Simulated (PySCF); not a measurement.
Gas-phase reaction: SiH2(NH2)2 + 2 NH3 → Si(NH2)4 + 2 H2

Energies from PySCF (xtb for GFN2), thermal terms from the rigid-rotor harmonic-oscillator model, ideal gas at 1 bar. † marks an energy on the PBE0/def2-TZVP geometry and frequencies; other levels use their own. MP2 and CCSD(T) freeze the core. 6-31G* has spherical d functions here. All species are closed-shell singlets. B3LYP is the form with VWN-RPA correlation. No R ln 2 is added for the mirror-image form of SiH2(NH2)2. SiH2(NH2)2, Si(NH2)4: computed as isolated molecules; such fragments, hydroxides, amides, oligomers or adducts are transient or little studied in the gas. MP2 isn't extrapolated to the basis-set limit; its ΔH°(298 K) is -112.3 kJ in def2-SVP and -137.6 kJ in def2-TZVPP. CCSD(T) isn't extrapolated to the basis-set limit. The harmonic model lacks anharmonicity and excited electronic states, which grow with temperature; levels with a mode under 35 cm⁻¹ are left out. Internal rotation in SiH2(NH2)2, Si(NH2)4 is treated as a harmonic vibration of one conformer, which makes the entropy rough.

ΔH° and ΔS° at 298 K: B3LYP/6-31G* -116 kJ, -77 J/K; CCSD(T)/def2-SVP† -98 kJ, -78 J/K; GFN2-xTB -22 kJ, -58 J/K; HF/6-31G* -97 kJ, -81 J/K; MP2/def2-TZVPP† -138 kJ, -78 J/K.

Task: With the heat capacities included, give log10 K (1 bar) at 500, 800, 1400, 1600, 2500 K from B3LYP/6-31G*, CCSD(T)/def2-SVP†, GFN2-xTB, HF/6-31G*, MP2/def2-TZVPP†.

Result: 
```tsv
T (K)	B3LYP/6-31G*	CCSD(T)/def2-SVP†	GFN2-xTB	HF/6-31G*	MP2/def2-TZVPP†
500	8.3	6.4	-0.5	6.2	10.6
800	4.3	3.1	-0.9	2.9	5.7
1400	1.7	1.0	-0.8	0.9	2.5
1600	1.3	0.7	-0.8	0.6	2.0
2500	0.4	0.0	-0.5	-0.1	0.8
```
